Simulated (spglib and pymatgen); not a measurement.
Zr2Ni structure problem

A powder of Zr2Ni is tetragonal.

Simulated powder pattern, Cu Kα, λ = 1.54184 Å (kinematic, ideal powder, no thermal factors, no anomalous dispersion; the 18 strongest lines at most, above 1 %, up to 2θ = 90°):

```json
[
 {"2θ (°)": "34.23", "I/Imax (%)": "10"},
 {"2θ (°)": "35.43", "I/Imax (%)": "100"},
 {"2θ (°)": "39.38", "I/Imax (%)": "11"},
 {"2θ (°)": "39.64", "I/Imax (%)": "24"},
 {"2θ (°)": "44.26", "I/Imax (%)": "35"},
 {"2θ (°)": "44.50", "I/Imax (%)": "31"},
 {"2θ (°)": "60.72", "I/Imax (%)": "3.9"},
 {"2θ (°)": "61.70", "I/Imax (%)": "18"},
 {"2θ (°)": "62.07", "I/Imax (%)": "19"},
 {"2θ (°)": "64.39", "I/Imax (%)": "5.4"},
 {"2θ (°)": "68.12", "I/Imax (%)": "9.9"},
 {"2θ (°)": "71.59", "I/Imax (%)": "19"},
 {"2θ (°)": "72.10", "I/Imax (%)": "4.8"},
 {"2θ (°)": "82.33", "I/Imax (%)": "9.5"},
 {"2θ (°)": "82.66", "I/Imax (%)": "7.8"},
 {"2θ (°)": "84.91", "I/Imax (%)": "4.2"},
 {"2θ (°)": "88.00", "I/Imax (%)": "3.8"},
 {"2θ (°)": "88.66", "I/Imax (%)": "9.0"}
]
```

Index the lines and give the lattice centring and cell parameters.

Centring I, a = b = 6.471 Å, c = 5.240 Å, α = β = γ = 90.00°. Lines: 34.23° (002), 35.43° (211), 39.38° (220), 39.64° (112), 44.26° (310), 44.50° (202), 60.72° (330), 61.70° (411), 62.07° (213), 64.39° (420), 68.12° (402), 71.59° (332), 72.10° (004), 82.33° (521), 82.66° (413), 84.91° (512), 88.00° (530), 88.66° (314). The structure behind the pattern has space group I4/mcm (No. 140); the lines alone need not fix it.

Coordinates from mp-328 of the Materials Project (computed, not measured). Worked out with spglib and pymatgen to 0.01 Å.
